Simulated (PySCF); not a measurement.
Gas-phase reaction: GaCl₃ + 3 GaH = 3 GaCl + GaH₃

Method: PySCF energies plus ideal-gas RRHO corrections (1 bar). † marks an energy on the PBE0/def2-TZVP geometry and frequencies; other levels use their own. CCSD(T) freezes the core. 6-31G* has spherical d functions here. All species are closed-shell singlets. B3LYP is the form with VWN-RPA correlation. Ga: all electrons, no relativistic terms. GaH, GaH₃: computed as isolated molecules; such fragments, hydroxides, amides, oligomers or adducts are transient or little studied in the gas. CCSD(T) isn't extrapolated to the basis-set limit; its ΔH°(298 K) is -231.1 kJ in def2-SVP and -249.5 kJ in def2-TZVPP. The harmonic model lacks anharmonicity and excited electronic states, which grow with temperature; levels with a mode under 35 cm⁻¹ are left out.

| level | ΔE electronic, kJ | ΔH°(298 K), kJ | ΔS°(298 K), J/K | ΔG°(800 K), kJ |
|---|---|---|---|---|
| B3LYP/def2-TZVP† | -293 | -281 | 14 | -289 |
| CCSD(T)/def2-SVP† | -244 | -231 | 14 | -239 |
| HF/6-31G* | -265 | -253 | 17 | -263 |
| M06-2X/def2-TZVP† | -260 | -247 | 14 | -255 |
| PBE/def2-TZVP† | -296 | -283 | 14 | -291 |
| PBE0/def2-SVP† | -282 | -269 | 14 | -277 |
| ωB97M-V/def2-TZVP† | -278 | -266 | 14 | -274 |
ΔH° is lowest at PBE/def2-TZVP† and highest at CCSD(T)/def2-SVP†. No reference value is set beside these.
